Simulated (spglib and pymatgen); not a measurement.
Total pair distribution g(r) of the ideal crystal, all pairs weighted alike, broadened by a Gaussian of σ = 0.08 Å:

```
r (Å) | g(r)
      2.1 |  0.00
      2.2 |  0.01
      2.3 | ## 0.49
      2.4 | ################ 4.41
      2.5 | ############################## 8.37
      2.6 | ############ 3.34
      2.7 | # 0.28
      2.8 |  0.00
      2.9 |  0.00
      3.0 |  0.00
      3.1 |  0.00
      3.2 |  0.00
      3.3 |  0.04
      3.4 | ## 0.60
      3.5 | ####### 1.99
      3.6 | ##### 1.38
      3.7 | # 0.20
      3.8 |  0.01
      3.9 |  0.00
      4.0 |  0.00
      4.1 |  0.12
      4.2 | ###### 1.79
      4.3 | ################### 5.42
      4.4 | ############ 3.44
      4.5 | ## 0.46
      4.6 |  0.01
      4.7 |  0.00
      4.8 |  0.13
      4.9 | #### 1.12
      5.0 | ####### 2.09
      5.1 | ### 0.82
      5.2 |  0.07
      5.3 |  0.01
      5.4 | # 0.27
      5.5 | ####### 2.05
      5.6 | ############ 3.26
      5.7 | #### 1.08
      5.8 |  0.08
      5.9 |  0.03
      6.0 | # 0.35
```

Problem. Pick the candidate that matches the pair distribution.
A) NiO, Fm-3m (No. 225), a = b = c = 4.1863 Å, α = β = γ = 90.00°
B) Ni5Ge3, C2/c (No. 15), a = 10.7170 Å, b = 6.6740 Å, c = 6.3072 Å, α = γ = 90.00°, β = 120.90°
C) Ni3Ge, Pm-3m (No. 221), a = b = c = 3.5303 Å, α = β = γ = 90.00°
D) SiNi3, Pm-3m (No. 221), a = b = c = 3.4637 Å, α = β = γ = 90.00°

Solution. C, Ni3Ge, Pm-3m (No. 221), a = b = c = 3.5303 Å, α = β = γ = 90.00°

Other candidates: Ni5Ge3, DFT-relaxed, Materials Project mp-1428; NiO, DFT-relaxed, Materials Project mp-19009; SiNi3, DFT-relaxed, Materials Project mp-828.

The structure is the DFT-relaxed one (GGA, GGA+U or r2SCAN) of Materials Project entry mp-21008. By spglib and pymatgen, symprec 0.01 Å.
